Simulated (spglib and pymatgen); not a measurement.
```cif
data_La14Rh6
_chemical_formula_sum 'La14 Rh6'
_space_group_name_H-M_alt 'P63mc'
_space_group_IT_number 186
_space_group_name_Hall 'P 6c -2c'
_cell_length_a 10.31586
_cell_length_b 10.31586
_cell_length_c 6.48820
_cell_angle_alpha 90.000
_cell_angle_beta 90.000
_cell_angle_gamma 120.000
loop_
_atom_site_label
_atom_site_type_symbol
_atom_site_symmetry_multiplicity
_atom_site_Wyckoff_symbol
_atom_site_fract_x
_atom_site_fract_y
_atom_site_fract_z
_atom_site_occupancy
La1 La 2 b 0.33333 0.66667 0.06712 1
La2 La 6 c 0.12511 0.25023 0.26411 1
La3 La 6 c 0.54218 0.08437 0.09313 1
Rh1 Rh 6 c 0.37995 0.18998 0.35623 1
```

Q: Describe the stacking of atomic layers parallel to (100) and the surface mesh of an ideal cut.

A: Surface mesh 6.488 Å × 10.316 Å, angle 90.0°, area 66.93 Å². The stacking repeats (up to a lateral shift) every 8.934 Å. Layers (atoms within 0.1 Å grouped), per mesh:

| layer | height (Å) | atoms | gap to next (Å) |
|---|---|---|---|
| 1 | 0.00 | La | 0.36 |
| 2 | 0.36 | La2 | 0.58 |
| 3 | 0.94 | Rh2 | 0.54 |
| 4 | 1.48 | La | 0.74 |
| 5 | 2.22 | La | 0.42 |
| 6 | 2.64 | Rh | 0.70 |
| 7 | 3.34 | La2 | 0.75 |
| 8 | 4.09 | La2 | 0.70 |
| 9 | 4.79 | Rh | 0.42 |
| 10 | 5.20 | La | 0.74 |
| 11 | 5.94 | La | 0.54 |
| 12 | 6.48 | Rh2 | 0.58 |
| 13 | 7.06 | La2 | 0.36 |
| 14 | 7.43 | La | 1.51 |

Structure: Materials Project mp-1189031, relaxed with DFT. Worked out with spglib and pymatgen to 0.01 Å.
